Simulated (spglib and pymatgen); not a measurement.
```cif
data_Nd2P2Pd2
_chemical_formula_sum 'Nd2 P2 Pd2'
_space_group_name_H-M_alt 'P63/mmc'
_space_group_IT_number 194
_space_group_name_Hall '-P 6c 2c'
_cell_length_a 4.21884
_cell_length_b 4.21884
_cell_length_c 7.86754
_cell_angle_alpha 90.000
_cell_angle_beta 90.000
_cell_angle_gamma 120.000
loop_
_atom_site_label
_atom_site_type_symbol
_atom_site_symmetry_multiplicity
_atom_site_Wyckoff_symbol
_atom_site_fract_x
_atom_site_fract_y
_atom_site_fract_z
_atom_site_occupancy
Nd1 Nd 2 a 0.00000 0.00000 0.00000 1
P1 P 2 d 0.66667 0.33333 0.25000 1
Pd1 Pd 2 c 0.33333 0.66667 0.25000 1
```

### Question
How many optical modes are there at Γ, of which symmetry, and which show in IR and Raman spectra?

### Answer
Point group 6/mmm, 6 atoms in the primitive cell, 18 modes. Γ = 2B1g + 2E2g + 3A2u + B2u + 3E1u + E2u. Acoustic: A2u + E1u. IR active: 2A2u + 2E1u. Raman active: 2E2g. Silent: 2B1g + B2u + E2u. (Labels as in phonopy's character tables, standard setting.)

Structure: Materials Project mp-3570, relaxed with DFT. (spglib and pymatgen; tolerance 0.01 Å.)
